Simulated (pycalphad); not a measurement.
All values are pycalphad results on the COST 507 light-alloy database (1999) (1 atm), not direct measurements. The data set is of 1999 and partly superseded. Kinetics are ignored, which matters at the lower temperatures.

**Mo-0.31Ti (at.%): equilibrium cooling sequence**

```csv
T (K),phases above,phases below
2893.9,LIQUID,BCC_A2 + LIQUID
2892.6,BCC_A2 + LIQUID,BCC_A2
```

Changes were sought between steps of 75 K, so a narrower field can be missed.

BCC_A2 is bcc.
